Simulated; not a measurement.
Starting geometry of a relaxation: C2Al3, start arrangement: zigzag chain, atoms in the order Al-C-C-Al-Al.

```xyz
5

Al    -0.4000     0.0000    -3.4797
C      0.6000     0.0000    -1.7399
C     -0.4000     0.0000     0.0000
Al     0.6000     0.0000     1.7399
Al    -0.4000     0.0000     3.4797
```
Charge 0, spin multiplicity 2.

Q: What does the optimisation end at, by B3LYP (VWN5)-D3(BJ)/def2-TZVP, unrestricted?

A: After 15 energy evaluations the energy has fallen by 773.3 kJ/mol and the atoms rearrange to a network that is a bent chain Al–C–C–Al–Al. Against the start: Newly counted as bonds: C2–C3 (2.01 → 1.23 Å). The end point (Cs): minimum.

Final geometry:
Bonds (Å): Al1–C2 1.969, C2–C3 1.234, C3–Al4 1.922, Al4–Al5 2.734; angles (°): Al1–C2–C3 179.5, C2–C3–Al4 177.2, C3–Al4–Al5 140.0.

Another start of this set ends 80.1 kJ/mol lower at this level (planar, 5 bonds (2 Al with 1 neighbour, 1 Al with 2 neighbours, 2 C with 3 neighbours); C2v). At the end point <S²> = 0.77. The multiplicity was held at 2; other spin states were not compared, and one may lie lower. Bonds are judged by distance (1.2 times the sum of covalent radii, 1.32 for bridging hydrogen, 1.5 where pieces are held stiffly; atoms across a flat four-ring of two O, N, S or halogen bridges, and doubly bridged s-block atoms, are not joined).
